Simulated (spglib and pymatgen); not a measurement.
KAlNiF6: orthorhombic, a = 7.0910 Å, b = 7.1401 Å, c = 10.0794 Å, α = 90.00°, β = 90.00°, γ = 90.00°.

Give the spacings of the planes (120) and (2 -1 1) and the angle between them.

d(120) = 3.189 Å, d(2 -1 1) = 3.029 Å, angle between normals 89.7°; both lie in the zone [2 -1 -5].

Give the spacings of the planes (110) and (2 1 -1) and the angle between them.

d(110) = 5.031 Å, d(2 1 -1) = 3.029 Å, angle between normals 25.2°; both lie in the zone [-1 1 -1].

Give the spacings of the planes (-1 3 1) and (323) and the angle between them.

d(-1 3 1) = 2.202 Å, d(323) = 1.700 Å, angle between normals 70.9°; both lie in the zone [7 6 -11].

The structure is the DFT-relaxed one (GGA, GGA+U or r2SCAN) of Materials Project entry mp-1223554. (spglib and pymatgen; tolerance 0.01 Å.)
